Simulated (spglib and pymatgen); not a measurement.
```cif
data_Mn2O12Sr4Ti2
_chemical_formula_sum 'Sr4 Ti2 Mn2 O12'
_space_group_name_H-M_alt 'I4/m'
_space_group_IT_number 87
_space_group_name_Hall '-I 4'
_cell_length_a 5.50738
_cell_length_b 5.50738
_cell_length_c 7.79173
_cell_angle_alpha 90.000
_cell_angle_beta 90.000
_cell_angle_gamma 90.000
loop_
_atom_site_label
_atom_site_type_symbol
_atom_site_symmetry_multiplicity
_atom_site_Wyckoff_symbol
_atom_site_fract_x
_atom_site_fract_y
_atom_site_fract_z
_atom_site_occupancy
Sr1 Sr 4 d 0.00000 0.50000 0.25000 1
Ti1 Ti 2 b 0.00000 0.00000 0.50000 1
Mn1 Mn 2 a 0.00000 0.00000 0.00000 1
O1 O 4 e 0.00000 0.00000 0.24740 1
O2 O 8 h 0.24040 0.25460 0.00000 1
```

Which tensor components does the point group allow?


| Item | Value |
|---|---|
| Point group | 4/m |
| Centre of inversion | yes |
| Chiral (Sohncke) group | no |
| Spontaneous polarisation | forbidden |
| Dielectric tensor | 2 independent; non-zero ε11, ε22, ε33 |
| Piezoelectric tensor | all zero |
| Elastic tensor | 7 independent; non-zero C11, C12, C13, C16, C22, C23, C26, C33, C44, C55, C66 |

(Cartesian frame: a along x, b in the xy plane; Voigt indices.)

Coordinates from mp-1206645 of the Materials Project (computed, not measured). (spglib and pymatgen; tolerance 0.01 Å.)
